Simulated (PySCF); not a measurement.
Gas-phase reaction: H3SiSiCl3 ⇌ SiH3 + SiCl3

Energies from PySCF (xtb for GFN2), thermal terms from the rigid-rotor harmonic-oscillator model, ideal gas at 1 bar. † marks an energy on the PBE0/def2-TZVP geometry and frequencies; other levels use their own. 6-31G* has spherical d functions here. Open shells (unrestricted): SiH3 (multiplicity 2), SiCl3 (multiplicity 2); the rest are closed-shell singlets. GFN2 has no spin-polarisation term. B3LYP is the form with VWN-RPA correlation. H3SiSiCl3: computed as isolated molecules; such fragments, hydroxides, amides, oligomers or adducts are transient or little studied in the gas. The harmonic model lacks anharmonicity and excited electronic states, which grow with temperature; levels with a mode under 35 cm⁻¹ are left out. Internal rotation in H3SiSiCl3 is treated as a harmonic vibration of one conformer, which makes the entropy rough.

```csv
level,"ΔE electronic, kJ","ΔH°(298 K), kJ","ΔS°(298 K), J/K","ΔG°(1600 K), kJ"
B3LYP/6-31G*,303,294,163,48
BLYP/def2-TZVP†,286,276,160,36
GFN2-xTB,320,313,149,91
PBE/def2-SVP,309,300,161,58
PBE/def2-TZVP†,305,296,160,56
PBE0/def2-QZVP†,311,302,160,61
PBE0/def2-SVP†,316,306,160,66
LDA/def2-TZVP†,353,344,160,103
ωB97M-V/def2-TZVP†,338,329,160,88
ωB97X-V/def2-TZVP†,342,332,160,92
```
ΔH° is lowest at BLYP/def2-TZVP† and highest at LDA/def2-TZVP†. No reference value is set beside these.
